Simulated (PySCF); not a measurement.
Gas-phase reaction: SiCl₃ + SiH₂ ⇌ SiHCl + SiHCl₂

Energies from PySCF (xtb for GFN2), thermal terms from the rigid-rotor harmonic-oscillator model, ideal gas at 1 bar. † marks an energy on the PBE0/def2-TZVP geometry and frequencies; other levels use their own. 6-31G* has spherical d functions here. Open shells (unrestricted): SiCl₃ (multiplicity 2), SiHCl₂ (multiplicity 2); the rest are closed-shell singlets. GFN2 has no spin-polarisation term. B3LYP is the form with VWN-RPA correlation. SiHCl, SiHCl₂: computed as isolated molecules; such fragments, hydroxides, amides, oligomers or adducts are transient or little studied in the gas. The harmonic model lacks anharmonicity and excited electronic states, which grow with temperature; levels with a mode under 35 cm⁻¹ are left out.

ΔH° and ΔS° at 298 K: B3LYP/6-31G* -43 kJ, 20 J/K; GFN2-xTB -68 kJ, 19 J/K; HF/6-31G* -39 kJ, 22 J/K; M06-2X/def2-TZVP† -39 kJ, 21 J/K.

Problem. With the heat capacities included, give log10 K (1 bar) at 800, 1200, 1400, 1600, 2000 K from B3LYP/6-31G*, GFN2-xTB, HF/6-31G*, M06-2X/def2-TZVP†.

Solution. 
```json
[
 {"T (K)": "800", "B3LYP/6-31G*": "3.8", "GFN2-xTB": "5.4", "HF/6-31G*": "3.6", "M06-2X/def2-TZVP†": "3.5"},
 {"T (K)": "1200", "B3LYP/6-31G*": "2.8", "GFN2-xTB": "3.9", "HF/6-31G*": "2.7", "M06-2X/def2-TZVP†": "2.6"},
 {"T (K)": "1400", "B3LYP/6-31G*": "2.5", "GFN2-xTB": "3.5", "HF/6-31G*": "2.5", "M06-2X/def2-TZVP†": "2.4"},
 {"T (K)": "1600", "B3LYP/6-31G*": "2.3", "GFN2-xTB": "3.1", "HF/6-31G*": "2.3", "M06-2X/def2-TZVP†": "2.2"},
 {"T (K)": "2000", "B3LYP/6-31G*": "2.0", "GFN2-xTB": "2.7", "HF/6-31G*": "2.0", "M06-2X/def2-TZVP†": "1.9"}
]
```
